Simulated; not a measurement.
Excitons in TiO2 (C2/m).

The structure is monoclinic, space group C2/m (No. 12). The conventional cell has a = 12.307 Å, b = 3.767 Å, c = 6.616 Å, α = 90.00°, β = 106.95°, γ = 90.00°. Ti has 5 O at 1.78 to 2.03 Å nearest. Nearest to Ti lie 6 O at 1.86 to 2.16 Å. O has 3 Ti at 1.86 to 2.16 Å nearest. Nearest to O lie 3 Ti at 1.94 to 2.03 Å. Nearest to O lie 2 Ti at 1.78 to 1.87 Å. Nearest to O lie 3 Ti at 1.96 to 2.16 Å. Farther neighbours and most contacts between anions are not listed.

```xyz
12
Lattice="6.1536 -1.8835 0.0000 6.1536 1.8835 0.0000 -1.9283 0.0000 6.3290" Properties=species:S:1:pos:R:3 pbc="T T T"
Ti    8.5226    0.0000    4.5330
Ti   -0.1400    0.0000    4.4961
Ti    1.8562    0.0000    1.7959
Ti   10.5189    0.0000    1.8329
O     0.0047    0.0000    2.3416
O     6.4903    0.0000    4.4721
O     1.6255    0.0000    0.0298
O    10.3741    0.0000    3.9874
O     8.3943    0.0000    2.1993
O     8.7534    0.0000    6.2992
O     1.9846    0.0000    4.1297
O     3.8886    0.0000    1.8569
```

The cell and positions are those that the Materials Project relaxed with its own functionals (PBE, PBE+U or r2SCAN), kept fixed. This is not the form that TiO2 usually takes at ambient conditions.

A Bethe-Salpeter run (LDA orbitals; 6×6×4 mesh, bands v7 to c8, scissors 1.739 eV, screening to 150 eV, broadening 0.15 eV) has a direct gap of 4.58 eV among its transition levels and RPA ε∞ of 5.83, 6.09 and 6.14.

Q: How strongly is the lowest exciton bound, is it bright, and where is the triplet?

The lowest singlet lies at 4.053 eV, 0.531 eV below the direct gap of 4.584 eV and is bright. The lowest triplet lies 27 meV below the lowest singlet; electron-hole exchange lifts the singlet. Averaged over the axes and within the window, the tallest peak of ε₂ lies at 5.7 eV without the electron-hole interaction and at 4.6 eV with it (not always the same feature), and its height goes from 8.5 to 7.5; the share of the area under ε₂ that lies below the direct gap goes from 4 % (broadening alone) to 26 %. One cell of this mesh carries a screened Coulomb term of about 0.25 eV (Madelung constant of a cube times e² over ε∞ and the supercell's size, a rough estimate for this lattice), and the binding is 2.2 times that, so the term does not set it; only a second mesh can show it settled.

Limits: static screening, a rigid shift from a G0W0 run not at the basis limit.

Run time: 3.9 min on 1 × NVIDIA H100 80GB HBM3 (shared by up to 6 runs) with 3 threads of AMD EPYC 7R13 (Zen 3), shared host (G0W0 and BSE, LDA, TiO2, 12 atoms, k-mesh 6×6×4, cutoff 420 eV, 238 empty bands, screening cutoff 150 eV, plasmon pole).

[Paths, hosts, dates, memory and timing lines, banners, echoed tables and standing remarks are left out of the program output.]

[Logs are printed without paths, hosts, clocks, repeated set-up lines and the standing remarks that a program may print on its own settings, such as how far it seeks lower states.]

[Runs of the session that timed out or met a known fault of the program may be left out.]

[Cells called generated may have been cut or substituted from an entry of the Crystallography Open Database or the Materials Project.]

[Hosts, paths, dates, database ids (printed as entryN), source tags and the programs' standing remarks are cut or masked in the printed files.]
